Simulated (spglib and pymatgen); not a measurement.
# InTe in I4/mcm

Space group I4/mcm (No. 140); a = b = 8.618 Å, c = 7.201 Å, α = β = γ = 90.00°

| atom | site | symmetry | x | y | z |
|---|---|---|---|---|---|
| In | 4a | 422 | 0.0000 | 0.0000 | 0.2500 |
| In | 4b | -42m | 0.0000 | 0.5000 | 0.2500 |
| Te | 8h | m.2m | 0.3208 | 0.1792 | 0.0000 |

All In atoms are moved by 0.15 Å along [100], the rest is kept.

Question: Which space group has the crystal after this change?

Answer: Orthorhombic, point group mm2 (order 4, from 16), Pearson symbol oI16. Geometry alone; nothing is said of energy. Sites in one of the equivalent settings:

Space group Ima2 (No. 46); a = 7.2011 Å, b = 8.6177 Å, c = 8.6176 Å, α = β = γ = 90.00°

| atom | site | symmetry | x | y | z |
|---|---|---|---|---|---|
| In | 4a | ..2 | 0.0000 | 0.0000 | 0.2674 |
| In | 4a | ..2 | 0.0000 | 0.0000 | 0.7674 |
| Te | 4b | m.. | 0.2500 | 0.3208 | 0.4292 |
| Te | 4b | m.. | 0.2500 | 0.6792 | 0.0708 |

Coordinates from mp-20320 of the Materials Project (computed, not measured). (spglib and pymatgen; tolerance 0.01 Å.)
